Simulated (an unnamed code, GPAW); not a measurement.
## An In chain with two Pd atoms in line: relaxation, then transmission at several levels

Aim: the conductance of an In chain with two Pd atoms in line after relaxation, and whether geometry, basis or functional moves it most.

Calculated with GPAW 26.7.0 and the unnamed code; unnamed-code plane waves; relaxation of the junction with the lead ends held; PAW set soft_1, in the first sound run; inputs show where later runs differ.

**1. Set-up**

The cell holds 14 atoms: 12 In and 2 Pd. Its edges and angles: a = 9.000 Å, b = 9.000 Å, c = 40.324 Å, α = 90.0°, β = 90.0°, γ = 90.0°. Regions: left lead, 6 atoms (6 In); channel, 2 atoms (2 Pd); right lead, 6 atoms (6 In). Vacuum lies along a and b. The structure is stacked along c, and the current runs across the ab planes.

**2. Relaxation**

Transmission follows bond lengths closely, so the atoms between the held lead ends are relaxed first, from a slightly shaken start that lets symmetry break.

input.yaml

```yaml
crystal:
  lattice:
    - [9.0, 0.0, 0.0]
    - [0.0, 9.0, 0.0]
    - [0.0, 0.0, 40.3244]
  atoms:
    - { symbol: In, position: [0.5, 0.5, 0.0365783496] }
    - { symbol: In, position: [0.5, 0.5, 0.1097350488] }
    - { symbol: In, position: [0.5, 0.5, 0.1828917479] }
    - { symbol: In, position: [0.5, 0.5, 0.2560484471] }
    - { symbol: In, position: [0.5023183992, 0.4967350861, 0.3280345223] }
    - { symbol: In, position: [0.4902500981, 0.4988225595, 0.4032900227] }
    - { symbol: Pd, position: [0.5001102421, 0.5017061468, 0.4697626535] }
    - { symbol: Pd, position: [0.4970595138, 0.5088409557, 0.530346211] }
    - { symbol: In, position: [0.5012451769, 0.5091319361, 0.5975531546] }
    - { symbol: In, position: [0.5003809817, 0.4982937349, 0.6710437302] }
    - { symbol: In, position: [0.5, 0.5, 0.7439515529] }
    - { symbol: In, position: [0.5, 0.5, 0.8171082521] }
    - { symbol: In, position: [0.5, 0.5, 0.8902649512] }
    - { symbol: In, position: [0.5, 0.5, 0.9634216504] }
kpoints:
  mp_grid: { grid: [1, 1, 2] }
hamiltonian:
  xc: pbe
  pseudopotentials: { kind: paw, paw: { folder: soft_1 } }
scf:
  occupations: { method: fermi_dirac, width: 0.1 }
relax:
  f_tol: 0.03
  max_steps: 80
  constraints: [{ sites: [0, 1, 2, 3, 10, 11, 12, 13] }]
```

Launch:

```bash
dft run input.yaml --threads 4 --pin off --max-ram 8192MiB --backend cpu --events-out ev --progress --plain --runs-dir out
```

Numbers of over 12 decimals in the logs are rounded to 6 here.

The log of the run:

```text
Engine: dft, aarch64-unknown-linux-gnu
Pseudopotentials: kind: paw
Pseudopotential: In, paw, valence charge 13, recommended cutoff 420 eV (normal), soft_1/In.paw
Pseudopotential: Pd, paw, valence charge 18, recommended cutoff 420 eV (normal), soft_1/Pd.paw
Functional definition: PBE
  parameter kappa = 0.804
  parameter beta = 0.066725
  exchange = pbe_x(kappa = kappa, mu = beta*pi^2/3)
  correlation = pbe_c(beta = beta)
Crystal: 14 atoms, lattice volume = 3266.276 Å³
Basis set: ecut = 420 eV, 63779 PW (Γ), exchange–correlation on 128×128×540 points (8 copies of the dense FFT grid, shifted against one another)
Bands: 116, of which v1, the nominal top of the filled ones, is band 96 counted from 1 (95 counted from 0)
Symmetry: 1 space group operations
Space group: P1 (ITA 1), of the structure as read, at distance tolerance 1.5e-4 Å
k-points: 2
Non-local potential: In, projectors of the file, l = 0: 2, l = 1: 2, l = 2: 2, l = 3: 1
Non-local potential: Pd, projectors of the file, l = 0: 2, l = 1: 2, l = 2: 2, l = 3: 1
PAW form: soft (Blöchl's): semilocal exchange-correlation on the pseudo side does not see the compensation charge
PAW one-centre angular grid: In, 590 points (default); XC on 64 Gauss nodes
PAW one-centre angular grid: Pd, 590 points (default); XC on 64 Gauss nodes
Initial density: superposition of atomic densities (neutral atoms: chi_scale 0, normalization atom)
Initial wavefunctions: pseudopotential atomic-orbital guess
Functional: x = pbe(κ = 0.804, μ = 0.219515), c = pbe(β = 0.066725)
SCF iter   1: F=—  HF=-81105.106045 eV  |F-HF|=—  |Δ(HF+E_count)|=         —  Δρ=2.10e-2  dr2=3.76e1  ethr=3.10e-3  ⟨swp⟩=9.0  Hψ=923  notcnv=0
preconditioner: auto → LDOS  [metal: Δε(μ)=0.074 eV  Ē_g=12.116 eV  σ=0.100 eV  W_gap=0.18  n_scr=288 (ndim 8)  ℏωp=8.6 eV  f_vac=0.704  D(μ)=32.77/eV (n_scr^D=120)  β→1.0]
SCF iter   2: F=—  HF=-81103.628440 eV  |F-HF|=—  |Δ(HF+E_count)|=    1.48e0  Δρ=1.09e-2  dr2=3.99e0  ethr=3.10e-3  ⟨swp⟩=3.5  Hψ=562  notcnv=0
SCF iter   3: F=—  HF=-81103.390442 eV  |F-HF|=—  |Δ(HF+E_count)|=   2.38e-1  Δρ=5.77e-3  dr2=1.37e0  ethr=2.08e-3  ⟨swp⟩=3.5  Hψ=519  notcnv=0
SCF iter   4: F=—  HF=-81103.269410 eV  |F-HF|=—  |Δ(HF+E_count)|=   1.21e-1  Δρ=1.41e-3  dr2=1.01e-1  ethr=7.15e-4  ⟨swp⟩=2.0  Hψ=302  notcnv=0
SCF iter   5: F=—  HF=-81103.261303 eV  |F-HF|=—  |Δ(HF+E_count)|=   8.11e-3  Δρ=7.58e-4  dr2=5.03e-2  ethr=5.27e-5  ⟨swp⟩=2.0  Hψ=413  notcnv=0
SCF iter   6: F=—  HF=-81103.259400 eV  |F-HF|=—  |Δ(HF+E_count)|=   1.90e-3  Δρ=3.64e-4  dr2=2.90e-2  ethr=2.62e-5  ⟨swp⟩=2.0  Hψ=264  notcnv=0
SCF iter   7: F=—  HF=-81103.258271 eV  |F-HF|=—  |Δ(HF+E_count)|=   1.13e-3  Δρ=2.42e-4  dr2=1.29e-2  ethr=1.51e-5  ⟨swp⟩=2.0  Hψ=252  notcnv=0
SCF iter   8: F=—  HF=-81103.258454 eV  |F-HF|=—  |Δ(HF+E_count)|=   1.83e-4  Δρ=8.73e-5  dr2=4.90e-4  ethr=6.73e-6  ⟨swp⟩=1.0  Hψ=250  notcnv=0
SCF iter   9: F=—  HF=-81103.258441 eV  |F-HF|=—  |Δ(HF+E_count)|=   1.34e-5  Δρ=6.94e-5  dr2=9.26e-4  ethr=2.55e-7  ⟨swp⟩=2.0  Hψ=389  notcnv=0
SCF iter  10: F=—  HF=-81103.258439 eV  |F-HF|=—  |Δ(HF+E_count)|=   2.32e-6  Δρ=1.76e-5  dr2=3.12e-5  ethr=2.55e-7  ⟨swp⟩=2.0  Hψ=237  notcnv=0
SCF iter  11: F=-81103.258428 eV  HF=-81103.258435 eV  |F-HF|=6.99e-6  |Δ(HF+E_count)|=   3.63e-6  Δρ=8.63e-6  dr2=1.08e-5  ethr=1.17e-8  ⟨swp⟩=4.0  Hψ=692  notcnv=0
SCF 1 converged in 11 iterations: F = -81103.258428 eV  dr2 = 1.08e-5
  greatest PAW one-centre occupation: 1.000 electrons in one spin orbital (limit 2), on the Pd atom at site 7 (counted from 0), in its partial waves of l = 0
relax step   1: F+E_penalty+E_count = -81103.25842790 eV  Δ(F+E_penalty+E_count) = +0.000e0 eV  max|allowed force component| = 1.796e0 eV/Å  Δτ_max = 0.0000 Å  (11 SCF iters, dr2 threshold 2.25e-5 eV, accepted)
Initial density: handed on by an earlier stage of this run
Initial wavefunctions: those handed on with the density
iter 1 solved again at ethr=1.98e-4 eV; its pass at ethr=3.10e-3 eV (dr2=3.80e-1 eV) is discarded
SCF iter   1: F=—  HF=-81103.596646 eV  |F-HF|=—  |Δ(HF+E_count)|=         —  Δρ=1.57e-3  dr2=3.77e-1  ethr=1.98e-4  ⟨swp⟩=1.0  Hψ=789  notcnv=0
preconditioner: auto → LDOS  [metal: Δε(μ)=0.138 eV  Ē_g=12.105 eV  σ=0.100 eV  W_gap=0.33  n_scr=288 (ndim 8)  ℏωp=8.6 eV  f_vac=0.722  D(μ)=27.08/eV (n_scr^D=102)  β→1.0]
SCF iter   2: F=—  HF=-81103.586456 eV  |F-HF|=—  |Δ(HF+E_count)|=   1.02e-2  Δρ=9.65e-4  dr2=3.52e-2  ethr=1.96e-4  ⟨swp⟩=2.0  Hψ=258  notcnv=0
SCF iter   3: F=—  HF=-81103.584452 eV  |F-HF|=—  |Δ(HF+E_count)|=   2.00e-3  Δρ=7.05e-4  dr2=2.32e-2  ethr=1.83e-5  ⟨swp⟩=3.0  Hψ=432  notcnv=0
SCF iter   4: F=—  HF=-81103.580812 eV  |F-HF|=—  |Δ(HF+E_count)|=   3.64e-3  Δρ=2.02e-4  dr2=3.27e-3  ethr=1.21e-5  ⟨swp⟩=2.0  Hψ=411  notcnv=0
SCF iter   5: F=—  HF=-81103.580414 eV  |F-HF|=—  |Δ(HF+E_count)|=   3.98e-4  Δρ=8.70e-5  dr2=8.58e-4  ethr=1.70e-6  ⟨swp⟩=2.0  Hψ=262  notcnv=0
SCF iter   6: F=—  HF=-81103.580385 eV  |F-HF|=—  |Δ(HF+E_count)|=   2.90e-5  Δρ=4.03e-5  dr2=1.92e-4  ethr=4.47e-7  ⟨swp⟩=2.0  Hψ=267  notcnv=0
SCF iter   7: F=-81103.580346 eV  HF=-81103.580366 eV  |F-HF|=1.98e-5  |Δ(HF+E_count)|=   1.84e-5  Δρ=1.54e-5  dr2=3.48e-5  ethr=5.21e-8  ⟨swp⟩=3.0  Hψ=765  notcnv=0
SCF 2 converged in 7 iterations: F = -81103.580346 eV  dr2 = 3.48e-5
  greatest PAW one-centre occupation: 1.000 electrons in one spin orbital (limit 2), on the Pd atom at site 6 (counted from 0), in its partial waves of l = 0
relax step   2: F+E_penalty+E_count = -81103.58034637 eV  Δ(F+E_penalty+E_count) = -3.219e-1 eV  max|allowed force component| = 4.369e-1 eV/Å  Δτ_max = 0.1276 Å  (7 SCF iters, dr2 threshold 1.00e-4 eV, accepted)
iter 1 solved again at ethr=6.89e-5 eV; its pass at ethr=3.10e-3 eV (dr2=1.32e-1 eV) is discarded
SCF iter   1: F=—  HF=-81103.667211 eV  |F-HF|=—  |Δ(HF+E_count)|=         —  Δρ=1.77e-3  dr2=1.26e-1  ethr=6.89e-5  ⟨swp⟩=2.0  Hψ=788  notcnv=0
preconditioner: auto → LDOS  [metal: Δε(μ)=0.127 eV  Ē_g=12.097 eV  σ=0.100 eV  W_gap=0.30  n_scr=288 (ndim 8)  ℏωp=8.6 eV  f_vac=0.723  D(μ)=27.44/eV (n_scr^D=102)  β→1.0]
SCF iter   2: F=—  HF=-81103.659728 eV  |F-HF|=—  |Δ(HF+E_count)|=   7.48e-3  Δρ=1.38e-3  dr2=9.71e-2  ethr=6.56e-5  ⟨swp⟩=3.0  Hψ=480  notcnv=0
SCF iter   3: F=—  HF=-81103.634371 eV  |F-HF|=—  |Δ(HF+E_count)|=   2.54e-2  Δρ=2.72e-4  dr2=3.23e-3  ethr=5.06e-5  ⟨swp⟩=2.0  Hψ=413  notcnv=0
SCF iter   4: F=—  HF=-81103.634912 eV  |F-HF|=—  |Δ(HF+E_count)|=   5.41e-4  Δρ=2.32e-4  dr2=2.53e-3  ethr=1.68e-6  ⟨swp⟩=2.0  Hψ=430  notcnv=0
SCF iter   5: F=—  HF=-81103.634677 eV  |F-HF|=—  |Δ(HF+E_count)|=   2.35e-4  Δρ=6.47e-5  dr2=2.61e-4  ethr=1.32e-6  ⟨swp⟩=2.0  Hψ=256  notcnv=0
SCF iter   6: F=—  HF=-81103.634679 eV  |F-HF|=—  |Δ(HF+E_count)|=   2.35e-6  Δρ=2.32e-5  dr2=5.32e-5  ethr=1.36e-7  ⟨swp⟩=2.0  Hψ=363  notcnv=0
SCF iter   7: F=—  HF=-81103.634678 eV  |F-HF|=—  |Δ(HF+E_count)|=   1.50e-6  Δρ=1.10e-5  dr2=1.46e-5  ethr=6.21e-9  ⟨swp⟩=5.0  Hψ=710  notcnv=0
SCF iter   8: F=-81103.634674 eV  HF=-81103.634677 eV  |F-HF|=3.67e-6  |Δ(HF+E_count)|=   5.18e-7  Δρ=8.28e-6  dr2=5.24e-6  ethr=6.21e-9  ⟨swp⟩=4.0  Hψ=683  notcnv=0
SCF 3 converged in 8 iterations: F = -81103.634674 eV  dr2 = 5.24e-6
relax step   3: F+E_penalty+E_count = -81103.63467361 eV  Δ(F+E_penalty+E_count) = -5.433e-2 eV  max|allowed force component| = 1.077e-1 eV/Å  Δτ_max = 0.2000 Å  (8 SCF iters, dr2 threshold 1.19e-5 eV, accepted)
[... from here on, the SCF cycles and remarks between the steps are left out ...]
relax step   4: F+E_penalty+E_count = -81103.71379433 eV  Δ(F+E_penalty+E_count) = -7.912e-2 eV  max|allowed force component| = 1.535e-1 eV/Å  Δτ_max = 0.1989 Å  (12 SCF iters, accepted)
relax step   5: F+E_penalty+E_count = -81103.77771149 eV  Δ(F+E_penalty+E_count) = -6.392e-2 eV  max|allowed force component| = 1.888e-1 eV/Å  Δτ_max = 0.1950 Å  (10 SCF iters, dr2 threshold 1.47e-6 eV, accepted)
relax step   6: F+E_penalty+E_count = -81103.83580095 eV  Δ(F+E_penalty+E_count) = -5.809e-2 eV  max|allowed force component| = 2.009e-1 eV/Å  Δτ_max = 0.2000 Å  (7 SCF iters, dr2 threshold 3.56e-5 eV, accepted)
relax step   7: F+E_penalty+E_count = -81103.87892684 eV  Δ(F+E_penalty+E_count) = -4.313e-2 eV  max|allowed force component| = 1.221e-1 eV/Å  Δτ_max = 0.2000 Å  (7 SCF iters, dr2 threshold 4.04e-5 eV, accepted)
relax step   8: F+E_penalty+E_count = -81103.89506177 eV  Δ(F+E_penalty+E_count) = -1.613e-2 eV  max|allowed force component| = 4.329e-2 eV/Å  Δτ_max = 0.2000 Å  (8 SCF iters, dr2 threshold 5.50e-6 eV, accepted)
relax step   9: F+E_penalty+E_count = -81103.89898644 eV  Δ(F+E_penalty+E_count) = -3.925e-3 eV  max|allowed force component| = 3.809e-2 eV/Å  Δτ_max = 0.1733 Å  (11 SCF iters, accepted)
relax step  10: F+E_penalty+E_count = -81103.90046928 eV  Δ(F+E_penalty+E_count) = -1.483e-3 eV  max|allowed force component| = 9.355e-3 eV/Å  Δτ_max = 0.0513 Å  (10 SCF iters, accepted)
relax step  11: F+E_penalty+E_count = -81103.90132651 eV  Δ(F+E_penalty+E_count) = -8.572e-4 eV  max|allowed force component| = 7.861e-3 eV/Å  Δτ_max = 0.0512 Å  (10 SCF iters, accepted)
relax step  12: F+E_penalty+E_count = -81103.90238415 eV  Δ(F+E_penalty+E_count) = -1.058e-3 eV  max|allowed force component| = 7.587e-3 eV/Å  Δτ_max = 0.1184 Å  (10 SCF iters, accepted)
SCF iter   1: F=—  HF=-81103.906449 eV  |F-HF|=—  |Δ(HF+E_count)|=         —  Δρ=7.35e-4  dr2=2.07e-2  ethr=1.25e-4  ⟨swp⟩=4.0  Hψ=445  notcnv=0
preconditioner: auto → LDOS  [metal: Δε(μ)=0.069 eV  Ē_g=12.048 eV  σ=0.100 eV  W_gap=0.17  n_scr=288 (ndim 8)  ℏωp=8.6 eV  f_vac=0.719  D(μ)=26.77/eV (n_scr^D=102)  β→1.0]
SCF iter   2: F=—  HF=-81103.905787 eV  |F-HF|=—  |Δ(HF+E_count)|=   6.62e-4  Δρ=5.05e-4  dr2=1.39e-2  ethr=1.08e-5  ⟨swp⟩=3.0  Hψ=460  notcnv=0
SCF iter   3: F=—  HF=-81103.902539 eV  |F-HF|=—  |Δ(HF+E_count)|=   3.25e-3  Δρ=1.24e-4  dr2=1.40e-3  ethr=7.25e-6  ⟨swp⟩=2.0  Hψ=419  notcnv=0
SCF iter   4: F=—  HF=-81103.902488 eV  |F-HF|=—  |Δ(HF+E_count)|=   5.11e-5  Δρ=8.11e-5  dr2=3.48e-4  ethr=7.27e-7  ⟨swp⟩=2.0  Hψ=413  notcnv=0
SCF iter   5: F=—  HF=-81103.902468 eV  |F-HF|=—  |Δ(HF+E_count)|=   1.97e-5  Δρ=1.99e-5  dr2=3.48e-5  ethr=1.81e-7  ⟨swp⟩=2.0  Hψ=404  notcnv=0
SCF iter   6: F=—  HF=-81103.902762 eV  |F-HF|=—  |Δ(HF+E_count)|=   2.93e-4  Δρ=1.06e-5  dr2=9.65e-6  ethr=1.81e-8  ⟨swp⟩=2.0  Hψ=264  notcnv=0
SCF iter   7: F=—  HF=-81103.902762 eV  |F-HF|=—  |Δ(HF+E_count)|=   1.41e-8  Δρ=4.96e-6  dr2=2.68e-6  ethr=5.03e-9  ⟨swp⟩=2.0  Hψ=257  notcnv=0
SCF iter   8: F=—  HF=-81103.902762 eV  |F-HF|=—  |Δ(HF+E_count)|=   1.46e-7  Δρ=2.57e-6  dr2=7.09e-7  ethr=1.39e-9  ⟨swp⟩=2.0  Hψ=263  notcnv=0
SCF iter   9: F=—  HF=-81103.902762 eV  |F-HF|=—  |Δ(HF+E_count)|=   2.43e-8  Δρ=8.32e-7  dr2=1.07e-7  ethr=3.69e-10  ⟨swp⟩=2.0  Hψ=278  notcnv=0
SCF iter  10: F=-81103.902762 eV  HF=-81103.902762 eV  |F-HF|=1.09e-8  |Δ(HF+E_count)|=   3.49e-9  Δρ=4.42e-7  dr2=2.55e-8  ethr=5.21e-11  ⟨swp⟩=4.0  Hψ=655  notcnv=0
SCF 13 converged in 10 iterations: F = -81103.902762 eV  dr2 = 2.55e-8
relax step  13: F+E_penalty+E_count = -81103.90276169 eV  Δ(F+E_penalty+E_count) = -3.775e-4 eV  max|allowed force component| = 8.639e-3 eV/Å  Δτ_max = 0.0662 Å  (10 SCF iters, accepted)
SCF converged after 10 iterations
Free energy (F): -81103.902762 eV
Harris-Foulkes:  -81103.902762 eV  (|F-HF|=1.09e-8)
Internal energy: -81103.070693 eV  (E = F + TS)
E sigma→0 (E₀):  -81103.486727 eV
Entropy (-TS):   -0.832069 eV (-59.434 meV/atom)
Fermi energy:    -1.882327 eV
--- Per-component energies (eV) ---
  E_band       = -3216.210438
  E_kinetic    = 3476.411842
  E_local      = -46393.282383  (includes V_loc(G=0)·N_el)
  E_nonlocal   = 4660.991509
  E_hartree    = 20275.559519
  E_xc         = -1983.130352
  E_vxc        = -1402.981318  (∫ρ·V_xc dr)
  E_paw        = -58086.607924  (= ΣΔE_a)
  E_vpaw       = -4108.471766  (= ΣTr[D̂ρ^β])
  E_aug_tail   = 0.002241  (compensation charges beyond the density's cutoff)
  E_ewald      = -3053.015144
  E_smearing   = -0.832069  (= −TS)
  E_closure    = 0.000000  (closes the sum)
  Σ components = -81103.902762   (vs F -81103.902762, Δ=0.00e0)
--- Forces (eV/Å), atoms counted from 1 ---
  atom   1  In    -0.00833901     0.00087771     0.03363689
  atom   2  In     0.01108377    -0.00570917     0.08052515
  atom   3  In     0.02951104    -0.00682584    -0.01895266
  atom   4  In    -0.03397017     0.00050696     0.22191293
  atom   5  In     0.00031854     0.00084809     0.00108070
  atom   6  In     0.00475545     0.00047080     0.00618810
  atom   7  Pd    -0.00863936     0.00685496    -0.00329574
  atom   8  Pd     0.00447579     0.00076508    -0.00635855
  atom   9  In     0.00073855    -0.00335031    -0.00003246
  atom  10  In     0.00308900    -0.00007622    -0.00063325
  atom  11  In    -0.02468230     0.04264964    -0.23295550
  atom  12  In     0.01974137    -0.04046942     0.01633287
  atom  13  In     0.01189380    -0.01100178    -0.07427764
  atom  14  In    -0.00995215     0.01443359    -0.02315243
  max |Σ_I F_I| component: 2.59e-5 eV/Å
--- Relaxed structure (13 steps of the walk, 13 accepted, 0 SCFs on fresh bases) ---
  F+E_penalty+E_count = -81103.90276169 eV   max|allowed force component| = 8.639e-3 eV/Å
  atoms:
    - { symbol: In, position: [0.5, 0.5, 0.0365783496] }
    - { symbol: In, position: [0.5, 0.5, 0.1097350488] }
    - { symbol: In, position: [0.5, 0.5, 0.182892] }
    - { symbol: In, position: [0.5, 0.5, 0.256048] }
    - { symbol: In, position: [0.569029, 0.478677, 0.333669] }
    - { symbol: In, position: [0.529527, 0.458030, 0.422352] }
    - { symbol: Pd, position: [0.581119, 0.394498, 0.481877] }
    - { symbol: Pd, position: [0.454541, 0.551327, 0.528161] }
    - { symbol: In, position: [0.494649, 0.501601, 0.588532] }
    - { symbol: In, position: [0.548843, 0.416972, 0.668858] }
    - { symbol: In, position: [0.5, 0.5, 0.7439515529] }
    - { symbol: In, position: [0.5, 0.5, 0.817108] }
    - { symbol: In, position: [0.5, 0.5, 0.890265] }
    - { symbol: In, position: [0.5, 0.5, 0.963422] }
```

Wall time 2.7 min (4 threads of Arm Neoverse V1, shared host); peak memory 3.9 GiB.

Step by step:

```tsv
step	energy less that of the first step (eV)	largest force component (eV/Å)
1	0.0000	1.7963
2	-0.3219	0.4369
3	-0.3762	0.1077
4	-0.4554	0.1535
5	-0.5193	0.1888
6	-0.5774	0.2009
7	-0.6205	0.1221
8	-0.6366	0.0433
9	-0.6406	0.0381
10	-0.6420	0.0094
11	-0.6429	0.0079
12	-0.6440	0.0076
13	-0.6443	0.0086
```

The atoms that moved most (Å):

```tsv
atom	dx	dy	dz	length
Pd7	0.729	-0.965	0.489	1.304
In6	0.353	-0.367	0.769	0.922
In10	0.436	-0.732	-0.088	0.857
In5	0.600	-0.163	0.227	0.662
Pd8	-0.383	0.382	-0.088	0.548
In9	-0.059	-0.068	-0.364	0.375
```

This step gave:

| Quantity | Value |
| --- | --- |
| free energy | -81103.9028 eV |
| smearing term TS | 0.8321 eV |
| symmetry operations | 1 |

The relaxation lowered the energy of the cell by 0.644 eV.

(Continued in part 2 of 4.)

[Logs are printed without paths, hosts, clocks, repeated set-up lines and the standing remarks that a program may print on its own settings, such as how far it seeks lower states.]

[Hosts, paths, dates, database ids (printed as entryN), source tags and the programs' standing remarks are cut or masked in the printed files.]
